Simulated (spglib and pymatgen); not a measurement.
EuZnGa in C2/m

Space group C2/m (No. 12); a = 10.598 Å, b = 4.588 Å, c = 7.558 Å, α = 90.00°, β = 134.22°, γ = 90.00°

```json
[
 {"atom": "Eu", "site": "4i", "symmetry": "m", "x": "0.0421", "y": "0.5000", "z": "0.2968"},
 {"atom": "Zn", "site": "4i", "symmetry": "m", "x": "0.1658", "y": "0.0000", "z": "0.7254"},
 {"atom": "Ga", "site": "4i", "symmetry": "m", "x": "0.1612", "y": "0.0000", "z": "0.1055"}
]
```

**Question.** List all atoms of the conventional cell.

**Answer.** 12 atoms, in fractional coordinates:

```csv
atom,x,y,z
Eu,0.0421,0.5000,0.2968
Eu,0.4579,0.0000,0.7032
Eu,0.5421,0.0000,0.2968
Eu,0.9579,0.5000,0.7032
Zn,0.1658,0.0000,0.7254
Zn,0.3342,0.5000,0.2746
Zn,0.6658,0.5000,0.7254
Zn,0.8342,0.0000,0.2746
Ga,0.1612,0.0000,0.1055
Ga,0.3388,0.5000,0.8945
Ga,0.6612,0.5000,0.1055
Ga,0.8388,0.0000,0.8945
```

The structure is the DFT-relaxed one (GGA, GGA+U or r2SCAN) of Materials Project entry mp-1225196. By spglib and pymatgen, symprec 0.01 Å.
